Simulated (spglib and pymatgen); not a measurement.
Space group Pbam (No. 55); a = 6.0688 Å, b = 11.7362 Å, c = 3.6560 Å, α = 90.00°, β = 90.00°, γ = 90.00°

```csv
atom,site,symmetry,x,y,z
Gd,4g,..m,0.1263,0.1502,0.0000
B,4h,..m,0.2854,0.3141,0.5000
B,4h,..m,0.3658,0.4677,0.5000
B,4h,..m,0.3859,0.0472,0.5000
B,4h,..m,0.4757,0.1927,0.5000
Mo,4g,..m,0.1289,0.4167,0.0000
```

### Question
How many optical modes are there at Γ, of which symmetry, and which show in IR and Raman spectra?

### Answer
Point group mmm, 24 atoms in the primitive cell, 72 modes. Γ = 12Ag + 12B1g + 6B2g + 6B3g + 6Au + 6B1u + 12B2u + 12B3u. Acoustic: B1u + B2u + B3u. IR active: 5B1u + 11B2u + 11B3u. Raman active: 12Ag + 12B1g + 6B2g + 6B3g. Silent: 6Au. (Labels as in phonopy's character tables, standard setting.)

The structure is the DFT-relaxed one (GGA, GGA+U or r2SCAN) of Materials Project entry mp-1190272. By spglib and pymatgen, symprec 0.01 Å.
